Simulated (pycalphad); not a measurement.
# Effect of Ta content in Ti-Ta

Computed with pycalphad from the COST 507 light-alloy database (1999), at 1 atm. These are 1990s assessments: newer ones move some temperatures and phases. Phase fractions are per mole of atoms.

**Question.** One of these alloys has its liquidus at 2234 K, its solidus at 2131 K, and holds bcc 1.00 at 1475 K. Which?
(A) Ti-47.21Ta (wt.%)
(B) Ti-56.41Ta (wt.%)
(C) Ti-35.58Ta (wt.%)

**Answer.** B, Ti-56.41Ta (wt.%). The others: Ti-35.58Ta (wt.%), liquidus 2094, solidus 2039; Ti-47.21Ta (wt.%), liquidus 2164, solidus 2085
